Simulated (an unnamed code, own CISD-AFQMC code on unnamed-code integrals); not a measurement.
H2Si, SMILES `[SiH2]` (lower singlet) (charge 0, multiplicity 1). This singlet lies 0.89 eV below the relaxed triplet at the level composite: frozen-core CCSD(T) with HF/cc-pV5Z and the correlation energy extrapolated as X^-3 from cc-pVQZ and cc-pV5Z, plus full CI minus CCSD(T) in cc-pVDZ // PBE0-D3(BJ)/def2-TZVP (unnamed code).

Z-matrix (Å, degrees):
```
Si
H 1 1.5256
H 1 1.5256 2 91.20
```
Charge 0, multiplicity 1.

Frozen-core energies in cc-pVTZ from the unnamed code at a geometry from PBE0-D3(BJ)/def2-TZVP; the HF reference has <S^2> = 0.00 (restricted, and unstable towards unrestricted orbitals) and the T1 diagnostic is 0.014.

```
level    energy (Ha)
-------  -----------
HF        -290.03016
MP2       -290.13953
CCSD      -290.16698
CCSD(T)   -290.17069
```

Question: Estimate the energies of CCSDT, CCSDT(Q), phaseless AFQMC, CISD trial (own CISD-AFQMC code on the unnamed code integrals; ±0.15 mHa) and CCSDTQ, and give each level's difference from CCSDTQ.

Answer: 
```
level                                                                             energy (Ha)  difference from CCSDTQ (mHa)
--------------------------------------------------------------------------------  -----------  ----------------------------
MP2                                                                                -290.13953                         32.11
CCSD                                                                               -290.16698                          4.65
CCSD(T)                                                                            -290.17069                          0.95
CCSDT                                                                              -290.17146                          0.17
CCSDT(Q)                                                                           -290.17161                          0.03
phaseless AFQMC, CISD trial (own CISD-AFQMC code on the unnamed code integrals; ±0.15 mHa)   -290.17144                          0.19
CCSDTQ                                                                             -290.17163                          0.00
```
